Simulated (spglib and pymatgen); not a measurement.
Gd$_{2}$Mn$_{17}$C$_{3}$ in R-3m

```cif
data_C9Gd6Mn51
_chemical_formula_sum 'Gd6 Mn51 C9'
_space_group_name_H-M_alt 'R-3m :H'
_space_group_IT_number 166
_space_group_name_Hall '-R 3 2"'
_cell_length_a 8.60298
_cell_length_b 8.60298
_cell_length_c 12.49507
_cell_angle_alpha 90.000
_cell_angle_beta 90.000
_cell_angle_gamma 120.000
loop_
_atom_site_label
_atom_site_type_symbol
_atom_site_symmetry_multiplicity
_atom_site_Wyckoff_symbol
_atom_site_fract_x
_atom_site_fract_y
_atom_site_fract_z
_atom_site_occupancy
Gd1 Gd 6 c 0.00000 0.00000 0.34984 1
Mn1 Mn 9 d 0.50000 0.50000 0.50000 1
Mn2 Mn 18 f 0.00000 0.27896 0.00000 1
Mn3 Mn 18 h 0.15707 0.31414 0.18137 1
Mn4 Mn 6 c 0.00000 0.00000 0.09362 1
C1 C 9 e 0.00000 0.50000 0.00000 1
```

Task: What layers does a cut along (001) meet, and what is the surface unit cell?

Result: Surface mesh 8.603 Å × 8.603 Å, angle 120.0°, area 64.10 Å². The stacking repeats (up to a lateral shift) every 4.165 Å. Layers (atoms within 0.1 Å grouped), per mesh:

| layer | height (Å) | atoms | gap to next (Å) |
|---|---|---|---|
| 1 | 0.00 | Gd | 0.21 |
| 2 | 0.21 | C3 Mn6 | 0.21 |
| 3 | 0.41 | Gd | 0.96 |
| 4 | 1.38 | Mn | 0.73 |
| 5 | 2.11 | Mn3 | 0.18 |
| 6 | 2.29 | Mn3 | 0.18 |
| 7 | 2.47 | Mn3 | 0.73 |
| 8 | 3.20 | Mn | 0.96 |

Coordinates from mp-1193010 of the Materials Project (computed, not measured). (spglib and pymatgen; tolerance 0.01 Å.)
